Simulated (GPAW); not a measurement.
**Screening of a field by Cr2NCl2 MXene monolayer**

Aim: the dipole that a field along the normal induces in Cr2NCl2 MXene monolayer.

Method: GPAW, PAW setups; layer in a repeated cell with vacuum, relaxation of atoms and in-plane cell, in the first sound run; inputs show where later runs differ, in GPAW 26.7.0.

### 1. Set-up

The cell holds 5 atoms: 2 Cl, 2 Cr and 1 N. Cell: a = 2.764 Å, b = 2.764 Å, c = 21.413 Å, α = 90.0°, β = 90.0°, γ = 120.0°. Vacuum lies along c.

### 2. Relaxation

Forces are removed first; all later runs use this geometry.

run.py

```python
import json
import numpy as np
from ase import Atoms
from ase.filters import FrechetCellFilter
from ase.optimize import BFGS
from gpaw import GPAW, PW

slab = Atoms(
    ['Cl', 'Cr', 'N', 'Cr', 'Cl'],
    positions=[
        [-0.00000, 1.59607, 8.00000],
        [1.38224, 0.79804, 9.61555],
        [0.00000, 0.00000, 10.70634],
        [-0.00000, 1.59607, 11.79713],
        [1.38224, 0.79804, 13.41268]],
    cell=[[2.76448, 0.0, 0.0], [-1.38224, 2.39411, 0.0], [0.0, 0.0, 21.4127]],
    pbc=[True, True, True],
    magmoms=[0.0, 2.0, 0.0, 2.0, 0.0])

slab.calc = GPAW(mode=PW(600), xc='PBE', kpts={'size': (12, 12, 1), 'gamma': True},
                 occupations={'name': 'fermi-dirac', 'width': 0.05}, nbands='160%',
                 convergence={'density': 1e-05}, maxiter=200,
                 symmetry={'tolerance': 1e-3}, txt='slab.txt')
result = {}
# The in-plane cell is free; stress needs a cell that repeats along all three vectors
path = []
opt = BFGS(FrechetCellFilter(slab, mask=[1, 1, 0, 0, 0, 1]), maxstep=0.2)
opt.attach(lambda: path.append((slab.get_potential_energy(), slab.positions.tolist(), slab.get_forces().tolist())))
result['relaxed'] = bool(opt.run(fmax=0.02, steps=45))
result['path'] = path
result['cell'] = slab.cell.tolist()
print('in-plane lattice', slab.cell.cellpar().round(4)[[0, 1, 5]])
energy = slab.get_potential_energy()
fermi = slab.calc.get_fermi_level()
v = slab.calc.get_electrostatic_potential().mean((0, 1)) - fermi
n = slab.calc.get_pseudo_density().mean((0, 1))
L = slab.cell[2, 2]
z = np.arange(len(v)) * L / len(v)
low, high = slab.positions[:, 2].min(), slab.positions[:, 2].max()
below, above = np.interp([low - 5.8, high + 5.8], z, v)
slopes = [np.interp(x, z, np.gradient(v, z)) for x in (low - 5.8, high + 5.8)]
eps = np.array([[slab.calc.get_eigenvalues(k, s) for k in range(len(slab.calc.get_ibz_k_points()))]
                for s in range(slab.calc.get_number_of_spins())]) - fermi
top, bottom = eps[eps < 0].max(), eps[eps > 0].min()
dipole = slab.get_dipole_moment()[2]
print(f'energy {energy:.4f} eV, Fermi level {fermi:.4f} eV, dipole {dipole:.5f} e A')
print(f'potential 5.8 A off the faces, from the Fermi level: lower {below:.4f} eV, upper {above:.4f} eV')
print(f'slope of the potential there: lower {slopes[0]:.5f}, upper {slopes[1]:.5f} eV/A')
print(f'nearest levels on the mesh: {top:.4f} and {bottom:.4f} eV')
print('magnetic moment', round(slab.get_magnetic_moment(), 3))
result.update(energy=energy, fermi=fermi, dipole=dipole, below=below, above=above, slopes=slopes, edges=[top, bottom],
              z=z.tolist(), v=v.tolist(), n=n.tolist(), positions=slab.positions.tolist(),
              forces=slab.get_forces(apply_constraint=False).tolist(), moments=slab.get_magnetic_moments().tolist())
json.dump(result, open('result.json', 'w'))
```

Started as:

```console
OMP_NUM_THREADS=1 OPENBLAS_NUM_THREADS=1 python run.py
```

What it wrote:

```text
Step          Energy          fmax
BFGS:    0      -30.816902        4.120687
BFGS:    1      -31.402776        3.549355
BFGS:    2      -32.727781        2.024428
BFGS:    3      -33.315904        0.747993
BFGS:    4      -33.395241        0.825310
BFGS:    5      -33.470433        0.778601
BFGS:    6      -33.534699        0.585581
BFGS:    7      -33.585144        0.513294
BFGS:    8      -33.612617        0.618963
BFGS:    9      -33.627200        0.506306
BFGS:   10      -33.635945        0.263110
BFGS:   11      -33.641086        0.043652
BFGS:   12      -33.643500        0.011567
in-plane lattice [  3.1489   3.1489 120.    ]
energy -33.6334 eV, Fermi level 0.0570 eV, dipole -0.00004 e A
potential 5.8 A off the faces, from the Fermi level: lower 4.8293 eV, upper 4.8305 eV
slope of the potential there: lower -0.00041, upper -0.00017 eV/A
nearest levels on the mesh: -0.0118 and 0.0279 eV
magnetic moment 5.696
```

Wall time 41 min (1 thread of Intel Xeon Platinum 8175M at 2.50GHz (Skylake/Cascade Lake), shared host); peak memory 0.89 GiB.

This step gave:

| Item | Value |
| --- | --- |
| dipole along the normal | -3.78e-5 e·Å |
| levels nearest the Fermi level on the mesh | -0.01179, 0.02786 eV from the Fermi level |
| site moments | 0.02819, 2.619, -0.05841, 2.619, 0.02819 μB |
| sum of the site moments | 5.237 μB |

The electrostatic potential energy of an electron (without an applied field's), less the Fermi level, planar mean oscillates, so the rows of the table below give means over windows of 1.54 Å about each position, cut where the curve ends. Its maxima inside the range that stand out by 2 % of the span (Å: eV): 8.7: -3.83, 10.3: -7.49, 11.1: -7.49, 12.7: -3.83. Its minima: 8.1: -19.5, 9.6: -15.2, 10.7: -13.2, 11.8: -15.2, 13.4: -19.5.

The electrostatic potential energy of an electron (without an applied field's), less the Fermi level, planar mean by z; means over each step:

| z (Å) | electrostatic potential energy of an electron (without an applied field's), less the Fermi level, planar mean (eV) |
| --- | --- |
| 0.77 | 4.83 |
| 2.31 | 4.83 |
| 3.85 | 4.83 |
| 5.39 | 4.81 |
| 6.93 | 1.50 |
| 8.47 | -10.3 |
| 10.01 | -11.5 |
| 11.55 | -11.0 |
| 13.09 | -10.3 |
| 14.63 | 2.75 |
| 16.17 | 4.82 |
| 17.71 | 4.83 |
| 19.25 | 4.83 |
| 20.79 | 4.83 |

The pseudo valence density, planar mean oscillates, so the rows of the table below give means over windows of 1.28 Å about each position, cut where the curve ends. Its maxima inside the range that stand out by 2 % of the span (Å: e/Å³): 8.2: 0.577, 9.6: 0.571, 10.8: 0.708, 11.8: 0.571, 13.2: 0.577. Its minima: 9.1: 0.338, 10.1: 0.511, 11.3: 0.511, 12.3: 0.338.

The pseudo valence density, planar mean by z; means over each step:

| z (Å) | pseudo valence density, planar mean (e/Å³) |
| --- | --- |
| 4.48 | 4.6e-5 |
| 5.76 | 0.00329 |
| 7.04 | 0.189 |
| 8.32 | 0.495 |
| 9.60 | 0.484 |
| 10.88 | 0.623 |
| 12.16 | 0.446 |
| 13.44 | 0.504 |
| 14.72 | 0.0765 |
| 16.00 | 0.00101 |
| 17.28 | 1.5e-5 |

Site moment by atom:

| atom | site moment (μB) |
| --- | --- |
| Cl1 | 0.03 |
| Cr2 | 2.62 |
| N3 | -0.06 |
| Cr4 | 2.62 |
| Cl5 | 0.03 |

The relaxation lowered the energy of the cell by 2.84 eV (energies extrapolated to zero smearing; the optimiser's log prints free energies). The largest force left on a free atom is 0.0052 eV/Å.

### 3. Plane waves, PBE

With the geometry fixed, the planar mean of the potential gives the vacuum level on each side.

This step: GPAW, PAW setups; slab in vacuum (GPAW 26.7.0).

run.py, as its differences from that of step 2:

```diff
@@ -3,4 +3,2 @@
 from ase import Atoms
-from ase.filters import FrechetCellFilter
-from ase.optimize import BFGS
 from gpaw import GPAW, PW
@@ -10,24 +8,17 @@
     positions=[
-        [-0.00000, 1.59607, 8.00000],
-        [1.38224, 0.79804, 9.61555],
-        [0.00000, 0.00000, 10.70634],
-        [-0.00000, 1.59607, 11.79713],
-        [1.38224, 0.79804, 13.41268]],
-    cell=[[2.76448, 0.0, 0.0], [-1.38224, 2.39411, 0.0], [0.0, 0.0, 21.4127]],
-    pbc=[True, True, True],
+        [0.00000, 1.81800, 8.00000],
+        [1.57443, 0.90900, 9.61679],
+        [0.00000, -0.00000, 10.70097],
+        [0.00000, 1.81800, 11.78516],
+        [1.57443, 0.90900, 13.40194]],
+    cell=[[3.14887, 0.0, 0.0], [-1.57443, 2.727, 0.0], [0.0, 0.0, 21.4019]],
+    pbc=[True, True, False],
     magmoms=[0.0, 2.0, 0.0, 2.0, 0.0])
 
-slab.calc = GPAW(mode=PW(600), xc='PBE', kpts={'size': (12, 12, 1), 'gamma': True},
+slab.calc = GPAW(mode=PW(500), xc='PBE', kpts={'size': (12, 12, 1), 'gamma': True},
                  occupations={'name': 'fermi-dirac', 'width': 0.05}, nbands='160%',
                  convergence={'density': 1e-05}, maxiter=200,
+                 poissonsolver={'dipolelayer': 'xy'},
                  symmetry={'tolerance': 1e-3}, txt='slab.txt')
 result = {}
-# The in-plane cell is free; stress needs a cell that repeats along all three vectors
-path = []
-opt = BFGS(FrechetCellFilter(slab, mask=[1, 1, 0, 0, 0, 1]), maxstep=0.2)
-opt.attach(lambda: path.append((slab.get_potential_energy(), slab.positions.tolist(), slab.get_forces().tolist())))
-result['relaxed'] = bool(opt.run(fmax=0.02, steps=45))
-result['path'] = path
-result['cell'] = slab.cell.tolist()
-print('in-plane lattice', slab.cell.cellpar().round(4)[[0, 1, 5]])
 energy = slab.get_potential_energy()
```

What it wrote:

```text
energy -33.1847 eV, Fermi level 0.0583 eV, dipole 0.00096 e A
potential 5.8 A off the faces, from the Fermi level: lower 4.8412 eV, upper 4.8276 eV
slope of the potential there: lower 0.00010, upper -0.00010 eV/A
nearest levels on the mesh: -0.0149 and 0.0255 eV
magnetic moment 5.689
```

The job ended after 3.4 min (1 thread; peak memory 0.33 GiB).

Numbers from this step:

| Quantity | Value |
| --- | --- |
| dipole along the normal | 9.55e-4 e·Å |
| levels nearest the Fermi level on the mesh | -0.01488, 0.02549 eV from the Fermi level |
| upper work function | 4.828 eV |
| lower work function | 4.841 eV |
| site moments | 0.02808, 2.616, -0.05871, 2.616, 0.02808 μB |
| sum of the site moments | 5.230 μB |

The electrostatic potential energy of an electron (without an applied field's), less the Fermi level, planar mean oscillates, so the rows of the table below give means over windows of 1.43 Å about each position, cut where the curve ends. Its maxima inside the range that stand out by 2 % of the span (Å: eV): 8.8: -3.78, 10.2: -7.57, 11.2: -7.57, 12.6: -3.79. Its minima: 8.0: -19.6, 9.6: -15.2, 10.7: -13.2, 11.8: -15.2, 13.4: -19.6.

Table of electrostatic potential energy of an electron (without an applied field's), less the Fermi level, planar mean by z; means over each step:

z (Å), electrostatic potential energy of an electron (without an applied field's), less the Fermi level, planar mean (eV) and a bar from the least value:
```
     0.71        4.8 ##############################
     2.15        4.8 ##############################
     3.58        4.8 ##############################
     5.01        4.8 ##############################
     6.44        4.3 #############################
     7.87       -9.8 
     9.30       -9.6 
    10.73       -9.6 
    12.16       -9.5 #
    13.59       -9.5 #
    15.02        4.3 #############################
    16.45        4.8 ##############################
    17.88        4.8 ##############################
    19.31        4.8 ##############################
    20.74        4.8 ##############################
```

Pseudo valence density, planar mean against z:

| z (Å) | pseudo valence density, planar mean (e/Å³) |
| --- | --- |
| 0.00 | -1.9e-6 |
| 0.57 | 2.3e-6 |
| 1.15 | -1.9e-6 |
| 1.72 | 2.4e-6 |
| 2.29 | -1.9e-6 |
| 2.87 | 2.8e-6 |
| 3.44 | -1.1e-6 |
| 4.01 | 8.5e-6 |
| 4.59 | 3.1e-5 |
| 5.16 | 2.2e-4 |
| 5.73 | 0.00142 |
| 6.31 | 0.0100 |
| 6.88 | 0.0738 |
| 7.45 | 0.398 |
| 8.03 | 0.522 |
| 8.60 | 0.460 |
| 9.17 | 0.360 |
| 9.75 | 0.566 |
| 10.32 | 0.609 |
| 10.89 | 0.691 |
| 11.47 | 0.511 |
| 12.04 | 0.458 |
| 12.61 | 0.370 |
| 13.19 | 0.578 |
| 13.76 | 0.520 |
| 14.33 | 0.140 |
| 14.90 | 0.0195 |
| 15.48 | 0.00270 |
| 16.05 | 3.9e-4 |
| 16.62 | 6.5e-5 |
| 17.20 | 7.9e-6 |
| 17.77 | 4.5e-6 |
| 18.34 | -1.7e-6 |
| 18.92 | 2.6e-6 |
| 19.49 | -1.9e-6 |
| 20.06 | 2.4e-6 |
| 20.64 | -1.8e-6 |
| 21.21 | 2.4e-6 |

The potential is flat to 1.0e-4 eV/Å where it is read, so the vacuum is wide enough.

### 4. In a field

A uniform field along the normal polarises the slab; the atoms stay fixed, so this is the electronic response alone.

run.py, as its differences from that of step 3:

```diff
@@ -4,2 +4,3 @@
 from gpaw import GPAW, PW
+from gpaw.external import ConstantElectricField
 
@@ -21,2 +22,3 @@
                  poissonsolver={'dipolelayer': 'xy'},
+                 external=ConstantElectricField(-0.2, [0, 0, 1]),
                  symmetry={'tolerance': 1e-3}, txt='slab.txt')
```

What it wrote:

```text
energy -33.1908 eV, Fermi level 0.0575 eV, dipole -0.06555 e A
potential 5.8 A off the faces, from the Fermi level: lower 4.1452 eV, upper 5.5265 eV
slope of the potential there: lower 0.00011, upper -0.00011 eV/A
nearest levels on the mesh: -0.0152 and 0.0250 eV
magnetic moment 5.688
```

Run time: 17 min. Hardware: 1 thread; peak memory 0.65 GiB.

Numbers from this step:

```yaml
dipole_along_the_normal: -0.06555 e·Å
levels_nearest_the_fermi_level_on_the_mesh: -0.01516, 0.02501 eV from the Fermi level
site_moments: 0.02789, 2.616, -0.05865, 2.616, 0.02823 μB
sum_of_the_site_moments: 5.229 μB
potential_below_the_slab_the_applied_field_s_own_ramp_left_out: 4.145 eV from the Fermi level
potential_above_the_slab_the_applied_field_s_own_ramp_left_out: 5.526 eV from the Fermi level
```

The electrostatic potential energy of an electron (without an applied field's), less the Fermi level, planar mean oscillates, so the rows of the table below give means over windows of 1.43 Å about each position, cut where the curve ends. Its maxima inside the range that stand out by 2 % of the span (Å: eV): 8.8: -4.14, 10.2: -7.66, 11.2: -7.48, 12.6: -3.43. Its minima: 8.0: -20.1, 9.6: -15.4, 10.7: -13.2, 11.8: -15.0, 13.4: -19.1.

Table of electrostatic potential energy of an electron (without an applied field's), less the Fermi level, planar mean by z; means over each step:

| z (Å) | electrostatic potential energy of an electron (without an applied field's), less the Fermi level, planar mean (eV) |
| --- | --- |
| 0.71 | 4.24 |
| 2.15 | 4.15 |
| 3.58 | 4.14 |
| 5.01 | 4.14 |
| 6.44 | 3.58 |
| 7.87 | -10.3 |
| 9.30 | -9.87 |
| 10.73 | -9.56 |
| 12.16 | -9.18 |
| 13.59 | -9.00 |
| 15.02 | 5.01 |
| 16.45 | 5.52 |
| 17.88 | 5.53 |
| 19.31 | 5.53 |
| 20.74 | 5.47 |

The dipole is now -0.0655 e Å, against 9.6e-4 in the run without a field.

### 5. Field on

run.py, as its differences from that of step 4:

```diff
@@ -22,3 +22,3 @@
                  poissonsolver={'dipolelayer': 'xy'},
-                 external=ConstantElectricField(-0.2, [0, 0, 1]),
+                 external=ConstantElectricField(-0.1, [0, 0, 1]),
                  symmetry={'tolerance': 1e-3}, txt='slab.txt')
```

What it wrote:

```text
energy -33.1859 eV, Fermi level 0.0583 eV, dipole -0.03279 e A
potential 5.8 A off the faces, from the Fermi level: lower 4.4890 eV, upper 5.1800 eV
slope of the potential there: lower 0.00011, upper -0.00011 eV/A
nearest levels on the mesh: -0.0151 and 0.0251 eV
magnetic moment 5.688
```

Elapsed: 17 min, on 1 thread; peak memory 0.65 GiB.

Numbers from this step:

```yaml
dipole_along_the_normal: -0.03279 e·Å
levels_nearest_the_fermi_level_on_the_mesh: -0.01507, 0.02514 eV from the Fermi level
site_moments: 0.02798, 2.616, -0.05867, 2.616, 0.02815 μB
sum_of_the_site_moments: 5.230 μB
potential_below_the_slab_the_applied_field_s_own_ramp_left_out: 4.489 eV from the Fermi level
potential_above_the_slab_the_applied_field_s_own_ramp_left_out: 5.180 eV from the Fermi level
```

The electrostatic potential energy of an electron (without an applied field's), less the Fermi level, planar mean oscillates, so the rows of the table below give means over windows of 1.43 Å about each position, cut where the curve ends. Its maxima inside the range that stand out by 2 % of the span (Å: eV): 8.8: -3.96, 10.2: -7.62, 11.2: -7.52, 12.6: -3.61. Its minima: 8.0: -19.9, 9.6: -15.3, 10.7: -13.2, 11.8: -15.1, 13.4: -19.4.

Table of electrostatic potential energy of an electron (without an applied field's), less the Fermi level, planar mean by z; means over each step:

| z (Å) | electrostatic potential energy of an electron (without an applied field's), less the Fermi level, planar mean (eV) |
| --- | --- |
| 0.71 | 4.54 |
| 2.15 | 4.49 |
| 3.58 | 4.49 |
| 5.01 | 4.48 |
| 6.44 | 3.91 |
| 7.87 | -10.1 |
| 9.30 | -9.74 |
| 10.73 | -9.56 |
| 12.16 | -9.31 |
| 13.59 | -9.27 |
| 15.02 | 4.67 |
| 16.45 | 5.17 |
| 17.88 | 5.18 |
| 19.31 | 5.18 |
| 20.74 | 5.15 |

The dipole is now -0.0328 e Å, against 9.6e-4 in the run without a field.

### 6. In a field

run.py, as its differences from that of step 5:

```diff
@@ -22,3 +22,3 @@
                  poissonsolver={'dipolelayer': 'xy'},
-                 external=ConstantElectricField(-0.1, [0, 0, 1]),
+                 external=ConstantElectricField(-0.05, [0, 0, 1]),
                  symmetry={'tolerance': 1e-3}, txt='slab.txt')
```

What it wrote:

```text
energy -33.1847 eV, Fermi level 0.0586 eV, dipole -0.01635 e A
potential 5.8 A off the faces, from the Fermi level: lower 4.6618 eV, upper 5.0064 eV
slope of the potential there: lower 0.00011, upper -0.00011 eV/A
nearest levels on the mesh: -0.0150 and 0.0252 eV
magnetic moment 5.689
```

Elapsed: 19 min, on 1 thread; peak memory 0.66 GiB.

### 7. In a field

run.py, as its differences from that of step 6:

```diff
@@ -22,3 +22,3 @@
                  poissonsolver={'dipolelayer': 'xy'},
-                 external=ConstantElectricField(-0.05, [0, 0, 1]),
+                 external=ConstantElectricField(0.05, [0, 0, 1]),
                  symmetry={'tolerance': 1e-3}, txt='slab.txt')
```

What it wrote:

```text
energy -33.1847 eV, Fermi level 0.0585 eV, dipole 0.01638 e A
potential 5.8 A off the faces, from the Fermi level: lower 5.0067 eV, upper 4.6616 eV
slope of the potential there: lower 0.00011, upper -0.00011 eV/A
nearest levels on the mesh: -0.0150 and 0.0252 eV
magnetic moment 5.689
```

Run time: 17 min. Hardware: 1 thread; peak memory 0.66 GiB.

### 8. In a field

run.py, as its differences from that of step 7:

```diff
@@ -22,3 +22,3 @@
                  poissonsolver={'dipolelayer': 'xy'},
-                 external=ConstantElectricField(0.05, [0, 0, 1]),
+                 external=ConstantElectricField(0.1, [0, 0, 1]),
                  symmetry={'tolerance': 1e-3}, txt='slab.txt')
```

What it wrote:

```text
energy -33.1859 eV, Fermi level 0.0583 eV, dipole 0.03279 e A
potential 5.8 A off the faces, from the Fermi level: lower 5.1800 eV, upper 4.4890 eV
slope of the potential there: lower 0.00011, upper -0.00011 eV/A
nearest levels on the mesh: -0.0151 and 0.0251 eV
magnetic moment 5.688
```

Wall time 15 min (1 thread); peak memory 0.65 GiB.

The dipole is now 0.0328 e Å, against 9.6e-4 in the run without a field.

### 9. In a field

run.py, as its differences from that of step 8:

```diff
@@ -22,3 +22,3 @@
                  poissonsolver={'dipolelayer': 'xy'},
-                 external=ConstantElectricField(0.1, [0, 0, 1]),
+                 external=ConstantElectricField(0.2, [0, 0, 1]),
                  symmetry={'tolerance': 1e-3}, txt='slab.txt')
```

What it wrote:

```text
energy -33.1908 eV, Fermi level 0.0575 eV, dipole 0.06555 e A
potential 5.8 A off the faces, from the Fermi level: lower 5.5265 eV, upper 4.1452 eV
slope of the potential there: lower 0.00011, upper -0.00011 eV/A
nearest levels on the mesh: -0.0152 and 0.0250 eV
magnetic moment 5.688
```

Elapsed: 16 min, on 1 thread; peak memory 0.65 GiB.

The electrostatic potential energy of an electron (without an applied field's), less the Fermi level, planar mean oscillates, so the rows of the table below give means over windows of 1.43 Å about each position, cut where the curve ends. Its maxima inside the range that stand out by 2 % of the span (Å: eV): 0.8: 5.53, 8.8: -3.43, 10.2: -7.48, 11.2: -7.66, 12.6: -4.14. Its minima: 8.0: -19.1, 9.6: -15.0, 10.7: -13.2, 11.8: -15.4, 13.4: -20.1.

Electrostatic potential energy of an electron (without an applied field's), less the Fermi level, planar mean against z; means over each step:

| z (Å) | electrostatic potential energy of an electron (without an applied field's), less the Fermi level, planar mean (eV) |
| --- | --- |
| 0.71 | 5.44 |
| 2.15 | 5.53 |
| 3.58 | 5.53 |
| 5.01 | 5.52 |
| 6.44 | 4.92 |
| 7.87 | -9.28 |
| 9.30 | -9.35 |
| 10.73 | -9.57 |
| 12.16 | -9.72 |
| 13.59 | -10.1 |
| 15.02 | 3.66 |
| 16.45 | 4.14 |
| 17.88 | 4.14 |
| 19.31 | 4.15 |
| 20.74 | 4.20 |

The dipole is now 0.0655 e Å, against 9.6e-4 in the run without a field.

(Continued in part 2 of 2.)

[Logs are printed without paths, hosts, clocks, repeated set-up lines and the standing remarks that a program may print on its own settings, such as how far it seeks lower states.]

[Hosts, paths, dates, database ids (printed as entryN), source tags and the programs' standing remarks are cut or masked in the printed files.]
